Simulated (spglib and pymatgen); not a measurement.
```yaml
crystal:
  lattice:
    - [5.03962, 0.00000, 0.00000]
    - [-2.51981, 4.36444, 0.00000]
    - [0.00000, 0.00000, 14.15259]
  atoms:
    - { symbol: Dy, position: [0.66667, 0.33333, 0.96822] }
    - { symbol: Dy, position: [0.33333, 0.66667, 0.03178] }
    - { symbol: Dy, position: [0.33333, 0.66667, 0.46822] }
    - { symbol: Dy, position: [0.66667, 0.33333, 0.53178] }
    - { symbol: Dy, position: [0.33333, 0.66667, 0.25000] }
    - { symbol: Dy, position: [0.66667, 0.33333, 0.75000] }
    - { symbol: Ni, position: [0.66941, 0.83470, 0.85112] }
    - { symbol: Ni, position: [0.33059, 0.16530, 0.14888] }
    - { symbol: Ni, position: [0.83470, 0.66941, 0.35112] }
    - { symbol: Ni, position: [0.16530, 0.33059, 0.64888] }
    - { symbol: Ni, position: [0.16530, 0.83470, 0.85112] }
    - { symbol: Ni, position: [0.83470, 0.16530, 0.14888] }
    - { symbol: Ni, position: [0.33059, 0.16530, 0.35112] }
    - { symbol: Ni, position: [0.66941, 0.83470, 0.64888] }
    - { symbol: Ni, position: [0.16530, 0.33059, 0.85112] }
    - { symbol: Ni, position: [0.83470, 0.66941, 0.14888] }
    - { symbol: Ni, position: [0.83470, 0.16530, 0.35112] }
    - { symbol: Ni, position: [0.16530, 0.83470, 0.64888] }
    - { symbol: Ni, position: [0.00000, 0.00000, 0.50000] }
    - { symbol: Ni, position: [0.00000, 0.00000, 0.00000] }
    - { symbol: B, position: [0.33333, 0.66667, 0.75000] }
    - { symbol: B, position: [0.66667, 0.33333, 0.25000] }
    - { symbol: B, position: [0.00000, 0.00000, 0.25000] }
    - { symbol: B, position: [0.00000, 0.00000, 0.75000] }
```

Question: Write the same structure as an XYZ file.

Answer: 
```xyz
24
Lattice="5.0396 0.0000 0.0000 -2.5198 4.3644 0.0000 0.0000 0.0000 14.1526" Properties=species:S:1:pos:R:3 pbc="T T T"
Dy     2.5198     1.4548    13.7028
Dy     0.0000     2.9096     0.4498
Dy     0.0000     2.9096     6.6265
Dy     2.5198     1.4548     7.5261
Dy     0.0000     2.9096     3.5381
Dy     2.5198     1.4548    10.6144
Ni     1.2703     3.6430    12.0456
Ni     1.2495     0.7214     2.1070
Ni     2.5198     2.9216     4.9693
Ni     0.0000     1.4428     9.1833
Ni    -1.2703     3.6430    12.0456
Ni     3.7901     0.7214     2.1070
Ni     1.2495     0.7214     4.9693
Ni     1.2703     3.6430     9.1833
Ni     0.0000     1.4428    12.0456
Ni     2.5198     2.9216     2.1070
Ni     3.7901     0.7214     4.9693
Ni    -1.2703     3.6430     9.1833
Ni     0.0000     0.0000     7.0763
Ni     0.0000     0.0000     0.0000
B      0.0000     2.9096    10.6144
B      2.5198     1.4548     3.5381
B      0.0000     0.0000     3.5381
B      0.0000     0.0000    10.6144
```

Structure: Materials Project mp-18399, relaxed with DFT. By spglib and pymatgen, symprec 0.01 Å.
